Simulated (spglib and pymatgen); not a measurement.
Film: Pr4Se3O4, Amm2 (No. 38), a = 8.5181 Å, b = 4.0575 Å, c = 13.0768 Å, α = β = γ = 90.00°.

Substrate: AlN, P6₃mc (No. 186), a = b = 3.1286 Å, c = 5.0170 Å, α = β = 90.00°, γ = 120.00°; face (001).

**Question.** Find a small coincidence cell for low-index faces of Pr4Se3O4 on AlN (001), and its misfit.

**Answer.** One answer among several that fit: lattice matching after Zur and McGill, cells up to 250 Å², about 3 % in length and 1 % in angle, strain as put on the film; geometry alone, chemistry at the interface ignored.

```tsv
film face	film meshes	substrate meshes	area (Å²)	side 1 (Å)	side 2 (Å)	angle (°)	strain 1 (%)	strain 2 (%)
(100)	6	19	161.1	8.28	19.54	84.8	+2.0	-0.9
(010)	none	–	–	–	–	–	–	–
(001)	7	28	237.3	8.28	28.67	90.0	-2.8	+1.0
(110)	none	–	–	–	–	–	–	–
```

AlN: Coordinates from mp-661 of the Materials Project (computed, not measured).

Coordinates from mp-30192 of the Materials Project (computed, not measured). Analysis: spglib and pymatgen, 0.01 Å.
